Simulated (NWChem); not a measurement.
Species: C4H5 cation

```xyz
9

C     -0.1878    -1.8558     0.0000
C      0.1600    -0.6148     0.0000
C      0.5499     0.7097     0.0000
C     -0.4112     1.7022     0.0000
H     -0.3429    -2.4136    -0.9486
H     -0.3429    -2.4136     0.9486
H      1.6287     0.9534     0.0000
H     -1.4879     1.4585     0.0000
H     -0.1202     2.7676     0.0000
```
Atoms are numbered in this order, from 1.

All runs: NWChem. Coordinates come from a PBE-D3(BJ)/def2-SVP optimisation. Level B3LYP/def2-SVP: energy and gradient on several grids; changes count from the extra-fine grid, which is no exact limit either.

Q: Which is the coarsest grid (xcoarse; coarse; fine; medium; xfine) from which on the energy stays within 50 μHa and each gradient component within 100 μHa/bohr of xfine?

A: medium.
```csv
grid,size of the energy change (μHa),largest change of a gradient component (μHa/bohr),"time, medium = 1 (rough)"
xcoarse,2000,2000,about 1
coarse,20,200,about 1
medium,< 10,< 30,about 1
fine,< 10,< 30,about 1
xfine,< 10,< 30,2
```
